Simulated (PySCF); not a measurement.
Gas-phase reaction: 2 vinylsilane + 3 Si(CH3)4 ⇌ 5 ethylsilane + 2 C3H4 (allene)

Computed with PySCF and rigid-rotor harmonic-oscillator thermochemistry at 1 bar. † marks an energy on the PBE0/def2-TZVP geometry and frequencies; other levels use their own. MP2 and CCSD(T) freeze the core. All species are closed-shell singlets. MP2 isn't extrapolated to the basis-set limit. CCSD(T) isn't extrapolated to the basis-set limit.

MP2/def2-SVP† gives ΔH°(298 K) = 599 kJ.

Task: What do PBE/def2-SVP, r2SCAN/def2-TZVP†, CCSD(T)/def2-SVP† give?

Result: PBE/def2-SVP: 560 kJ; r2SCAN/def2-TZVP†: 651 kJ; CCSD(T)/def2-SVP†: 552 kJ. For scale, ΔH°(298 K) is 599 kJ at this level, 655 kJ at ωB97M-V/def2-TZVP†, and runs from 62 to 682 kJ over the 18 levels computed.
